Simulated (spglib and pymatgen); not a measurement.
Ti6Si7Ni16: one structure

Space group Fm-3m (No. 225); a = 11.0893 Å, b = 11.0893 Å, c = 11.0893 Å, α = 90.00°, β = 90.00°, γ = 90.00°

| atom | site | symmetry | x | y | z |
|---|---|---|---|---|---|
| Ti | 24e | 4m.m | 0.0000 | 0.0000 | 0.2980 |
| Si | 4a | m-3m | 0.0000 | 0.0000 | 0.0000 |
| Si | 24d | m.mm | 0.0000 | 0.2500 | 0.2500 |
| Ni | 32f | .3m | 0.3338 | 0.3338 | 0.3338 |
| Ni | 32f | .3m | 0.1179 | 0.1179 | 0.1179 |

Compute the powder pattern for Cu Kα1 radiation (λ = 1.54056 Å).

Simulated powder pattern, Cu Kα1, λ = 1.54056 Å (kinematic, ideal powder, no thermal factors, no anomalous dispersion; the 30 strongest lines at most, above 1 %, up to 2θ = 90°):

```csv
2θ (°),I/Imax (%),hkl
13.82,11,(111)
15.97,13,(200)
22.66,1.1,(220)
27.85,2.5,(222)
32.26,18,(400)
36.20,4.8,(420)
39.79,15,(422)
42.32,85,(511)+(333)
46.27,100,(440)
48.53,32,(531)
49.26,14,(600)+(442)
52.12,9.4,(620)
54.19,14,(533)
54.87,4.6,(622)
57.53,2.4,(444)
59.48,1.3,(711)+(551)
62.64,1.3,(642)
64.49,6.9,(731)+(553)
67.52,4.6,(800)
72.23,15,(660)+(822)
73.96,10,(555)+(751)
78.52,13,(753)+(911)
79.08,4.4,(842)
81.33,2.2,(664)
83.00,12,(931)
85.78,11,(844)
87.44,20,(933)+(771)
87.99,3.9,(860)+(10 0 0)
```

Coordinates from mp-3337 of the Materials Project (computed, not measured). Analysis: spglib and pymatgen, 0.01 Å.
